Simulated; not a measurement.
Input and output of a self-consistent single point for FeCu2GeSe4 (I-42m, 8 atoms in the cell) (unnamed code).

Level of theory: PBEsol, default PAW files made with PBE (plane waves; the unnamed code).

```xyz
8
Lattice="-2.8222 2.8222 5.5773 2.8222 -2.8222 5.5773 2.8222 2.8222 -5.5773" Properties=species:S:1:pos:R:3 pbc="T T T"
Fe     0.0000     0.0000     0.0000
Cu     0.0000     2.8221     2.7886
Cu     2.8222     0.0000     2.7886
Ge     0.0000     0.0000     5.5773
Se     1.4368    -1.4368     7.0085
Se     1.3853     1.3853    -1.4312
Se    -1.4368     1.4368     7.0085
Se     1.4368     1.4368     4.1460
```
Moments meant for the start (each program seeds them in its own way; μB, in the order of the atoms Fe Cu Cu Ge Se Se Se Se): 4.0 0.0 0.0 0.0 0.0 0.0 0.0 0.0.

Reference input (self-consistent single point, DFT, PBEsol, plane waves, default PAW files made with PBE): basis.ecutwfc = 420 eV; kpoints.mp_grid.grid = 7 7 7; hamiltonian.xc = pbesol; hamiltonian.pseudopotentials = {kind: paw} (the program's default PAW files); magnetization.spin_polarized = true; scf.occupations.method = fermi_dirac; scf.occupations.width = 0.1 eV. This run's input differs from it in these lines:

Input for the unnamed code:
```diff
@@ -25,3 +25,3 @@
 scf:
-  occupations: { method: fermi_dirac, width: 0.1 }
+  occupations: { method: fermi_dirac, width: 0.5 }
 output:
```

Log, with long lists cut:

```
SCF iter   1: F=—  HF=-43585.503927 eV  |F-HF|=—  |Δ(HF+E_count)|=         —  Δρ=1.81e-1 (↑1.38e-1 ↓1.81e-1)  dr2=1.54e2  dr2_m=7.39e0  M=1.446 μB ∫|m|=1.616 μB  β_m=0.30  ethr=3.10e-3  ⟨swp⟩=7.0  Hψ=30411  notcnv=0
Mixer restart at iter 1: flushing history
all-band conjugate gradients solve this SCF's bands
preconditioner: auto → Kerker (q_TF=auto, 2.596 Å⁻¹)
spin=Collinear: Kerker preconditioning applied to the charge; magnetization (m = ρ↑ − ρ↓) channel mixes plain (no charge-response kernel on spin).
   [... lines left out ...]
SCF iter  18: F=—  HF=-43579.738015 eV  |F-HF|=—  |Δ(HF+E_count)|=   4.25e-9  Δρ=6.27e-6 (↑2.38e-6 ↓6.27e-6)  dr2=1.73e-7  dr2_m=8.14e-9  M=2.718 μB ∫|m|=2.820 μB  β_m=0.95  ethr=7.30e-11  ⟨swp⟩=2.4  Hψ=8655  notcnv=0
SCF iter  19: F=-43579.738015 eV  HF=-43579.738015 eV  |F-HF|=9.40e-9  |Δ(HF+E_count)|=   5.46e-9  Δρ=1.06e-6 (↑1.06e-6 ↓9.98e-7)  dr2=5.53e-9  dr2_m=3.25e-11  M=2.718 μB ∫|m|=2.820 μB  ethr=7.30e-11  ⟨swp⟩=2.0  Hψ=20007  notcnv=0
SCF 1 converged in 19 iterations: F = -43579.738015 eV  dr2 = 5.53e-9
the search or the solves at the SCF's close seem to have found levels that the self-consistency loop had missed (the run counts 1) …
Magnetization: 2.7182 μB (67.3591 up, 64.6409 down)
Absolute magnetization: 2.8207 μB (∫|ρ↑−ρ↓|, with the PAW one-centre terms)
Spin contamination: 0.2503 ħ² per cell (⟨S²⟩ above its minimum at these occupations)
Per-site moments (μB) at R_I (Å): [(2.442123592716963, 1.0008341058948187), (0.002532159702589302, 0.9956651217405679), (0.0025321597025892402, 0.9956651217405679), (-0.00038843410575813906, 1.0252351550199197), (0.004983449166730239, [...]
Free energy (F): -43579.738015 eV
   [... lines left out ...]
Fermi energy:    8.755518 eV
   [... lines left out ...]
  atom   8  Se     0.27420527     0.27420527    -0.04817185
--- Stress (GPa, compression-positive) ---
       -2.237767       0.000000      -0.000000
        0.000000      -2.237767      -0.000000
       -0.000000      -0.000000      -2.196646
  P = ⅓ Tr σ = -2.2241 GPa (-22.241 kbar)
  The stress holds the Pulay correction. Without it, at fixed plane waves, as pw.x and ABINIT print it: P = -2.2563 GPa
```

The run converged in 19 iterations. Against the reference run the free energy goes down by 201 meV/atom, the pressure goes from -3.42 to -2.22 GPa, the largest force goes from 0.145 to 0.391 eV/Å and the size of the net moment goes from 0.46 to 0.34 μB/atom.

The starting cell comes from a database of computed structures (which also holds hypothetical and non-ambient phases and stackings), without a prior relaxation at this level. With one magnetic atom in the cell only a parallel order is possible. The unnamed code's pressure includes its estimate of the finite-basis (Pulay) stress.

Cost on one core of a shared machine: roughly 5 min.
